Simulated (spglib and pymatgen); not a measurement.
Space group Immm (No. 71); a = 9.063 Å, b = 9.366 Å, c = 9.603 Å, α = β = γ = 90.00°

| atom | site | symmetry | x | y | z |
|---|---|---|---|---|---|
| Tm | 8l | m.. | 0.0000 | 0.3020 | 0.2380 |
| Tm | 8n | ..m | 0.2810 | 0.3191 | 0.0000 |
| Tm | 8m | .m. | 0.1882 | 0.0000 | 0.1730 |
| Ga | 2d | mmm | 0.0000 | 0.5000 | 0.0000 |
| Ga | 2b | mmm | 0.5000 | 0.0000 | 0.0000 |
| Co | 4i | mm2 | 0.0000 | 0.0000 | 0.3853 |
| Co | 4g | m2m | 0.0000 | 0.1613 | 0.0000 |

Task: Decompose the zone-centre vibrations into irreducible representations and say which are IR or Raman active.

Result: Point group mmm, 18 atoms in the primitive cell, 54 modes. Γ = 8Ag + 5B1g + 5B2g + 6B3g + 3Au + 9B1u + 9B2u + 9B3u. Acoustic: B1u + B2u + B3u. IR active: 8B1u + 8B2u + 8B3u. Raman active: 8Ag + 5B1g + 5B2g + 6B3g. Silent: 3Au. (Labels as in phonopy's character tables, standard setting.)

Task: State what symmetry allows for the dielectric, piezoelectric and elastic tensors.

Result: 
```
Property                                                                                Value
------------------------  -------------------------------------------------------------------
Point group                                                                               mmm
Centre of inversion                                                                       yes
Chiral (Sohncke) group                                                                     no
Spontaneous polarisation                                                            forbidden
Dielectric tensor                                       3 independent; non-zero ε11, ε22, ε33
Piezoelectric tensor                                                                 all zero
Elastic tensor            9 independent; non-zero C11, C12, C13, C22, C23, C33, C44, C55, C66
```

(Cartesian frame: a along x, b in the xy plane; Voigt indices.)

Coordinates from mp-971844 of the Materials Project (computed, not measured). (spglib and pymatgen; tolerance 0.01 Å.)
